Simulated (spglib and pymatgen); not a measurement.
```
CELL_PARAMETERS angstrom
      5.79884     0.00000     0.00000
     -2.89942     5.02194     0.00000
      0.00000     0.00000     8.35253
ATOMIC_POSITIONS crystal
  Cs 0.00000 0.00000 0.50000
  Fe 0.00000 0.00000 0.00000
  Mo 0.66667 0.33333 0.79233
  Mo 0.33333 0.66667 0.20767
  O  0.66667 0.33333 0.58230
  O  0.33333 0.66667 0.41770
  O  0.83835 0.67669 0.85748
  O  0.16165 0.32331 0.14252
  O  0.32331 0.16165 0.85748
  O  0.67669 0.83835 0.14252
  O  0.83835 0.16165 0.85748
  O  0.16165 0.83835 0.14252
```

Q: Compute the reciprocal basis b1, b2, b3 (a_i·b_j = 2π δ_ij).

A: rows in 1/Å:
```
1.0835  0.6256  0.0000
0.0000  1.2511  0.0000
0.0000  0.0000  0.7522
```

Zone volume 1.020 Å⁻³.

Q: Reduce the Γ-centred 7×7×4 Monkhorst–Pack mesh by symmetry and time reversal: how many points are left?

A: 28 of 196.

Coordinates from mp-1104989 of the Materials Project (computed, not measured). (spglib and pymatgen; tolerance 0.01 Å.)
